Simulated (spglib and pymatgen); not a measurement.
Cu$_{2}$GeTe$_{3}$ in Cc

```cif
data_Cu8Ge4Te12
_chemical_formula_sum 'Cu8 Ge4 Te12'
_space_group_name_H-M_alt 'Cc'
_space_group_IT_number 9
_space_group_name_Hall 'C -2yc'
_cell_length_a 7.31272
_cell_length_b 12.67925
_cell_length_c 7.34682
_cell_angle_alpha 90.000
_cell_angle_beta 109.370
_cell_angle_gamma 90.000
loop_
_atom_site_label
_atom_site_type_symbol
_atom_site_symmetry_multiplicity
_atom_site_Wyckoff_symbol
_atom_site_fract_x
_atom_site_fract_y
_atom_site_fract_z
_atom_site_occupancy
Cu1 Cu 4 a 0.42657 0.41555 0.00547 1
Cu2 Cu 4 a 0.41512 0.25010 0.50433 1
Ge1 Ge 4 a 0.40843 0.08614 0.99031 1
Te1 Te 4 a 0.02914 0.08393 0.87503 1
Te2 Te 4 a 0.04556 0.24668 0.37090 1
Te3 Te 4 a 0.05293 0.58943 0.38206 1
```

Task: Decompose the zone-centre vibrations into irreducible representations and say which are IR or Raman active.

Result: Point group m, 12 atoms in the primitive cell, 36 modes. Γ = 18A' + 18A''. Acoustic: 2A' + A''. IR active: 16A' + 17A''. Raman active: 16A' + 17A''. Silent: none. (Labels as in phonopy's character tables, standard setting.)

Coordinates from mp-674953 of the Materials Project (computed, not measured). Analysis: spglib and pymatgen, 0.01 Å.
